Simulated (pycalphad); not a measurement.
## Phase fractions of Zn-71.74Sn (wt.%)

All values are pycalphad results on the COST 507 light-alloy database (1999) (1 atm), not direct measurements. The database dates from 1999; later assessments differ in places, in temperatures and in the compounds included. Amounts are mole fractions of atoms.

```csv
T (K),LIQUID,HCP_ZN,BCT_A5
600,1.000,-,-
575,0.936,0.064,-
550,0.837,0.163,-
525,0.767,0.233,-
500,0.716,0.284,-
475,0.678,0.322,-
450,-,0.414,0.586
425,-,0.414,0.586
400,-,0.415,0.585
375,-,0.415,0.585
350,-,0.416,0.584
325,-,0.416,0.584
300,-,0.416,0.584
```

HCP_ZN is hcp (Zn); BCT_A5 is bct (Sn).
